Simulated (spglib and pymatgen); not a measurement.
## LaErAl₄ in F-43m

Space group F-43m (No. 216); a = 7.994 Å, b = 7.994 Å, c = 7.994 Å, α = 90.00°, β = 90.00°, γ = 90.00°

```json
[
 {"atom": "La", "site": "4a", "symmetry": "-43m", "x": "0.0000", "y": "0.0000", "z": "0.0000"},
 {"atom": "Er", "site": "4d", "symmetry": "-43m", "x": "0.7500", "y": "0.7500", "z": "0.7500"},
 {"atom": "Al", "site": "16e", "symmetry": ".3m", "x": "0.3750", "y": "0.3750", "z": "0.3750"}
]
```

In the conventional cell, repeated periodically, the Al atom at (0.3750, 0.3750, 0.3750) of the first cell is replaced by Sc; no atom relaxes.

Problem. Give the symmetry of the changed crystal and its independent sites.

Solution. Trigonal, point group 3m (order 6, from 24), Pearson symbol hR24. Sites in one of the equivalent settings:

Space group R3m, hexagonal axes (No. 160); a = b = 11.3046 Å, c = 13.8452 Å, α = β = 90.00°, γ = 120.00°

```
atom  site  symmetry       x       y       z
----  ----  --------  ------  ------  ------
La      3a        3m  0.0000  0.0000  0.0000
Er      9b        .m  0.5000  0.5000  0.7500
Al      9b        .m  0.1667  0.0834  0.2083
Al      9b        .m  0.5000  0.5000  0.3750
Al     18c         1  0.2500  0.2500  0.8750
La      9b        .m  0.0000  0.5000  0.0000
Al      9b        .m  0.0833  0.1666  0.5417
Sc      3a        3m  0.0000  0.0000  0.3750
Er      3a        3m  0.0000  0.0000  0.7500
```

Structure: Materials Project mp-1222875, relaxed with DFT. Analysis: spglib and pymatgen, 0.01 Å.
